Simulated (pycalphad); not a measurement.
## Effect of Cu content in Mg-Cu-Al

CALPHAD calculation (pycalphad, COST 507 light-alloy database (1999)), 1 atm. The database dates from 1999; later assessments differ in places, in temperatures and in the compounds included. Phase fractions are per mole of atoms. Diffusion is slow at the low end, where real alloys seldom reach equilibrium.

```csv
alloy,liquidus (°C),first solid,solidus (°C),phases at 157 °C
Mg-0.56Cu-1.58Al (at.%),636,hcp,528,"hcp 0.97, QPHASE 0.03"
Mg-1.12Cu-1.58Al (at.%),[?],hcp,528,[?]
Mg-1.69Cu-1.58Al (at.%),627,hcp,525,"hcp 0.95, LAVES_C36 0.05"
Mg-2.25Cu-1.58Al (at.%),623,hcp,518,"hcp 0.94, LAVES_C36 0.03, LAVES_C15 0.02"
Mg-4.5Cu-1.58Al (at.%),604,hcp,481,"hcp 0.89, LAVES_C15 0.07, CUMG2 0.03"
Mg-9Cu-1.58Al (at.%),563,hcp,481,"hcp 0.76, CUMG2 0.17, LAVES_C15 0.07"
```

### Question
What belongs in the gaps?

### Answer

- Mg-1.12Cu-1.58Al (at.%), liquidus (°C): 632
- Mg-1.12Cu-1.58Al (at.%), phases at 157 °C: hcp 0.96, LAVES_C36 0.04, QPHASE under 0.01

Database names, with the compositions (at.%) that they take in these runs: LAVES_C15: Cu 38-47 Mg 33 Al 19-29; LAVES_C36: Cu 30-38 Al 29-36 Mg 33; QPHASE: Al 44 Mg 38 Cu 19; CUMG2: Mg 67 Cu 33.
